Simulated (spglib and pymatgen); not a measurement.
Space group C2/m (No. 12); a = 14.0837 Å, b = 19.3095 Å, c = 10.1610 Å, α = 90.00°, β = 95.45°, γ = 90.00°

```
atom  site  symmetry       x       y       z
----  ----  --------  ------  ------  ------
Cs      4g         2  0.0000  0.3256  0.0000
La      8j         1  0.1426  0.1500  0.4267
La      4i         m  0.3297  0.0000  0.5560
La      4i         m  0.0639  0.0000  0.6797
La      4i         m  0.2068  0.0000  0.1829
Os      4i         m  0.1426  0.0000  0.4292
I       8j         1  0.2175  0.1677  0.1380
I       8j         1  0.1408  0.3307  0.4203
I       4i         m  0.4377  0.0000  0.2805
I       8j         1  0.0738  0.1743  0.7269
I       4i         m  0.2098  0.5000  0.1306
I       2a       2/m  0.0000  0.0000  0.0000
```

Primitive lattice vectors (Å):
```
 7.0418  -9.6547   0.0000
 7.0418   9.6547   0.0000
-0.9656   0.0000  10.1150
```

Question: Compute the reciprocal basis b1, b2, b3 (a_i·b_j = 2π δ_ij).

Answer: rows in 1/Å:
```
 0.4461  -0.3254   0.0426
 0.4461   0.3254   0.0426
 0.0000   0.0000   0.6212
```

Zone volume 0.1804 Å⁻³.

Question: Reduce the Γ-centred 3×3×4 Monkhorst–Pack mesh by symmetry and time reversal: how many points are left?

Answer: 14 of 36.

Structure: Materials Project mp-1213737, relaxed with DFT. By spglib and pymatgen, symprec 0.01 Å.
